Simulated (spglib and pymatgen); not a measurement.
Space group P6₃/mmc (No. 194); a = 5.5554 Å, b = 5.5554 Å, c = 9.0479 Å, α = 90.00°, β = 90.00°, γ = 120.00°

| atom | site | symmetry | x | y | z |
|---|---|---|---|---|---|
| Ti | 2a | -3m. | 0.0000 | 0.0000 | 0.0000 |
| Ti | 2c | -6m2 | 0.3333 | 0.6667 | 0.2500 |
| Pt | 6g | .2/m. | 0.5000 | 0.5000 | 0.5000 |
| Pt | 6h | mm2 | 0.3335 | 0.1667 | 0.2500 |

### Question
What layers does a cut along (110) meet, and what is the surface unit cell?

### Answer
Surface mesh 9.048 Å × 9.622 Å, angle 90.0°, area 87.06 Å². The stacking repeats (up to a lateral shift) every 2.778 Å. Layers (atoms within 0.1 Å grouped), per mesh:

| layer | height (Å) | atoms | gap to next (Å) |
|---|---|---|---|
| 1 | 0.00 | Pt4 Ti4 | 1.39 |
| 2 | 1.39 | Pt8 | 1.39 |

Coordinates from mp-1189793 of the Materials Project (computed, not measured). Worked out with spglib and pymatgen to 0.01 Å.
